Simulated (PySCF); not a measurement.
A structure optimised at PBE-D3(BJ)/def2-SVP, used in a PySCF frequency run:

```xyz
4

Si     0.0000     0.0000     0.6482
Br     1.8395     1.0620    -0.0864
Br    -1.8395     1.0620    -0.0864
Br     0.0000    -2.1241    -0.0864
```
Charge 0, spin multiplicity 2.

### Question
Write its SMILES, formula and point group.

### Answer
Br[Si](Br)Br, Br3Si, C3v

### Question
What are its rotational constants (standard atomic weights)?

### Answer
0.91172, 0.91172, 0.46730 GHz
